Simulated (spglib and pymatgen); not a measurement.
**CsBaPS₄: a form to analyse**

```yaml
crystal:
  lattice:
    - [11.98541, 0.00000, 0.00000]
    - [0.00000, 6.94675, 0.00000]
    - [0.00000, 0.00000, 10.24381]
  atoms:
    - { symbol: Cs, position: [0.92828, 0.25000, 0.85941] }
    - { symbol: Cs, position: [0.07172, 0.75000, 0.14059] }
    - { symbol: Cs, position: [0.57172, 0.75000, 0.35941] }
    - { symbol: Cs, position: [0.42828, 0.25000, 0.64059] }
    - { symbol: Ba, position: [0.85118, 0.25000, 0.40018] }
    - { symbol: Ba, position: [0.14882, 0.75000, 0.59982] }
    - { symbol: Ba, position: [0.64882, 0.75000, 0.90018] }
    - { symbol: Ba, position: [0.35118, 0.25000, 0.09982] }
    - { symbol: P, position: [0.67583, 0.25000, 0.11630] }
    - { symbol: P, position: [0.32417, 0.75000, 0.88370] }
    - { symbol: P, position: [0.82417, 0.75000, 0.61630] }
    - { symbol: P, position: [0.17583, 0.25000, 0.38370] }
    - { symbol: S, position: [0.77477, 0.00919, 0.12714] }
    - { symbol: S, position: [0.22523, 0.99081, 0.87286] }
    - { symbol: S, position: [0.72523, 0.99081, 0.62714] }
    - { symbol: S, position: [0.27477, 0.00919, 0.37286] }
    - { symbol: S, position: [0.27477, 0.49081, 0.37286] }
    - { symbol: S, position: [0.72523, 0.50919, 0.62714] }
    - { symbol: S, position: [0.22523, 0.50919, 0.87286] }
    - { symbol: S, position: [0.77477, 0.49081, 0.12714] }
    - { symbol: S, position: [0.57093, 0.25000, 0.27514] }
    - { symbol: S, position: [0.42907, 0.75000, 0.72486] }
    - { symbol: S, position: [0.92907, 0.75000, 0.77514] }
    - { symbol: S, position: [0.07093, 0.25000, 0.22486] }
    - { symbol: S, position: [0.58754, 0.25000, 0.94367] }
    - { symbol: S, position: [0.41246, 0.75000, 0.05633] }
    - { symbol: S, position: [0.91246, 0.75000, 0.44367] }
    - { symbol: S, position: [0.08754, 0.25000, 0.55633] }
```

Task: Convert this structure to an XYZ file.

Result: 
```xyz
28
Lattice="11.9854 0.0000 0.0000 0.0000 6.9467 0.0000 0.0000 0.0000 10.2438" Properties=species:S:1:pos:R:3 pbc="T T T"
Cs    11.1258     1.7367     8.8036
Cs     0.8596     5.2101     1.4402
Cs     6.8523     5.2101     3.6817
Cs     5.1331     1.7367     6.5621
Ba    10.2017     1.7367     4.0994
Ba     1.7837     5.2101     6.1444
Ba     7.7764     5.2101     9.2213
Ba     4.2090     1.7367     1.0225
P      8.1001     1.7367     1.1914
P      3.8853     5.2101     9.0525
P      9.8780     5.2101     6.3133
P      2.1074     1.7367     3.9305
S      9.2859     0.0638     1.3024
S      2.6995     6.8829     8.9414
S      8.6922     6.8829     6.4243
S      3.2932     0.0638     3.8195
S      3.2932     3.4095     3.8195
S      8.6922     3.5372     6.4243
S      2.6995     3.5372     8.9414
S      9.2859     3.4095     1.3024
S      6.8428     1.7367     2.8185
S      5.1426     5.2101     7.4253
S     11.1353     5.2101     7.9404
S      0.8501     1.7367     2.3034
S      7.0419     1.7367     9.6668
S      4.9435     5.2101     0.5770
S     10.9362     5.2101     4.5449
S      1.0492     1.7367     5.6989
```

Coordinates from mp-1192526 of the Materials Project (computed, not measured). Worked out with spglib and pymatgen to 0.01 Å.
